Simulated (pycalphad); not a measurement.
CALPHAD calculation (pycalphad, COST 507 light-alloy database (1999)), 1 atm. The database dates from 1999; later assessments differ in places, in temperatures and in the compounds included. Amounts are mole fractions of atoms.

Question: Give the equilibrium state of Al-87.29W (wt.%) at 2327 °C.

Answer: 
```
T = 2600.00 K, P = 101325 Pa, N = 1 mol of atoms
G = -183771 J/mol, H = 76300 J/mol, S = 100.03 J/(mol K)  (SER reference)
chemical potentials (J/mol): Al -193371, W -174248
phase             fraction      x(Al)       x(W)
LIQUID              0.7260     0.6643     0.3357
BCC_A2              0.2740     0.0574     0.9426
```

Question: Give the equilibrium state of Al-87.29W (wt.%) at 1327 °C.

Answer: AL7W3, fraction 0.630, with 74.5 W wt.%; bcc, fraction 0.370, with 97.4 W wt.%.

Database names, with the compositions (at.%) that they take in these runs: AL7W3: Al 70 W 30. BCC_A2 is bcc.
